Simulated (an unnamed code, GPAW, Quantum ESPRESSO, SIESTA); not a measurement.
# MgVSnO4 (P1, 7 atoms in the cell) computed with different codes at matched settings

Self-consistent single point.

```
MgVSnO4
1.0
    5.21804     0.00000     0.00000
    0.00000     3.11934     0.00000
   -0.11204     0.00000     5.23343
Mg V Sn O
1 1 1 4
Direct
  0.99669   0.50577   0.49395
  0.00130   0.49767   0.99529
  0.50484   0.00665   0.49239
  0.32713   0.49915   0.70268
  0.67292   0.50443   0.28862
  0.14429   0.02556   0.26835
  0.85282   0.96076   0.75873
```
Moments meant for the start (each program seeds them in its own way; μB, in the order of the atoms Mg V Sn O O O O): 0.0 2.0 0.0 0.0 0.0 0.0 0.0.

All programs got the same cell, k-point mesh and kind of occupations, and the same starting moments (in the unnamed code's words: kpoints.mp_grid.grid = 3 4 3; magnetization.spin_polarized = true; scf.occupations.method = fermi_dirac; scf.occupations.width = 0.1 eV); potentials, basis and cutoffs are each program's usual ones.

```
code                                                                                                                                      model  pressure (GPa)  largest force (eV/Å)  size of the net moment (μB/atom)  k-points       cutoff
----------------  -----------------------------------------------------------------------------------------------------------------------------  --------------  --------------------  --------------------------------  --------  -----------
GPAW                                                                                      PBEsol, GPAW PAW datasets PBEsol (made by gpaw-setup)               –                 1.127                              0.39        19       900 eV
SIESTA            GGA PBEsol, numerical atomic orbitals DZP, PseudoDojo PBEsol standard norm-conserving potentials (rewritten from UPF to PSML)           -2.28                 1.241                              0.40        20  grid 350 Ry
unnamed                                                                                                         PBEsol, PAW files made with PBE           -5.84                 1.122                              0.39        19      default
Quantum ESPRESSO                                                          PBEsol, PseudoDojo standard norm-conserving (PBESOL) pseudopotentials           -5.62                 1.130                              0.40        19        85 Ry
```

Size of the force on each atom (eV/Å): Sizes of forces hide their directions.

```tsv
code	Mg1	V2	Sn3	O4	O5	O6	O7
GPAW	0.723	0.346	1.127	0.240	0.420	0.680	1.020
SIESTA	0.819	0.357	1.241	0.493	0.862	0.872	1.072
unnamed code	0.714	0.309	1.122	0.298	0.527	0.716	0.951
Quantum ESPRESSO	0.722	0.312	1.130	0.299	0.520	0.704	0.969
```

A dash marks a value that a program does not give, or that is left out as unsure.

The spread over the programs that give each value: pressure within 3.56 GPa; largest force within 0.119 eV/Å; size of the net moment within 0.01 μB/atom.

The starting cell comes from a database of computed structures (which also holds hypothetical and non-ambient phases and stackings), without a prior relaxation at this level. Its atoms were displaced at random from the sites of space group no. 10. On the unnamed code's run: With one magnetic atom in the cell only a parallel order is possible. In the base run, with a pressure of about -5 GPa the cell is away from its equilibrium volume at this level. In the base run, forces exceed 1 eV/Å. Without a gap this mesh is coarse (it stands for a supercell whose shortest vector is 12 Å).

Task: Why do the programs differ, and what cannot be compared?

Result: Differences of this kind can come from the potentials, where these differ, and from what each basis and cutoff leave unconverged. The zero of total energies and Fermi levels follows the potentials and each program's conventions, so they are not compared here. SIESTA uses small atom-centred bases, whose incompleteness enters pressures, forces and empty levels differently from a plane-wave cutoff. The unnamed code's pressure is given at a fixed set of plane waves, as the other plane-wave codes print theirs; with its correction for the finite basis it is -5.46 GPa (the shift of 0.37 GPa shows how far the cutoff is from converged). The pressure of GPAW is left out: its cutoff lies under the one at which its stress was checked. Site moments depend on each program's spheres or projections; the total moment of the cell does not. The programs reduce the same mesh by symmetry to different extents, which changes the work and not the result. In the pressure, SIESTA (by 3.45) lies more than 1 GPa from the median of the plane-wave programs. In the force vectors, GPAW (by 0.104) and SIESTA (by 0.448) lie more than 0.08 eV/Å from the median of the plane-wave programs.

The shared mesh is coarse (it stands for a supercell whose shortest vector is 12 Å), so the values are not converged in it.

Left out of this page: ABINIT and FLEUR (stopped by limits of time or memory).

The unnamed code is a quantum-chemistry and plane-wave program.

Keys are those of the unnamed code.
